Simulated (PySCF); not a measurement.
Gas-phase reaction: 2 F + 2 GeI2 ⇌ GeI4 + GeF2

Energies from PySCF, thermal terms from the rigid-rotor harmonic-oscillator model, ideal gas at 1 bar. † marks an energy on the PBE0/def2-TZVP geometry and frequencies. MP2 freezes the core. Open shells (unrestricted): F (multiplicity 2); the rest are closed-shell singlets. Spin-orbit splitting is ignored; it lowers the true energy and changes the entropy of F. B3LYP is the form with VWN-RPA correlation. I: scalar-relativistic def2 core potential, no spin-orbit coupling. Ge: all electrons, no relativistic terms. MP2 isn't extrapolated to the basis-set limit.

PBE0/def2-QZVP† gives ΔH°(298 K) = -834 kJ.

**Question.** What do MP2/def2-SVP†, HF/def2-TZVP†, B3LYP/def2-TZVP† give?

**Answer.** MP2/def2-SVP†: -875 kJ; HF/def2-TZVP†: -592 kJ; B3LYP/def2-TZVP†: -808 kJ. For scale, ΔH°(298 K) is -834 kJ at this level, -871 kJ at ωB97M-V/def2-TZVP†, and runs from -1021 to -592 kJ over the 17 levels computed.
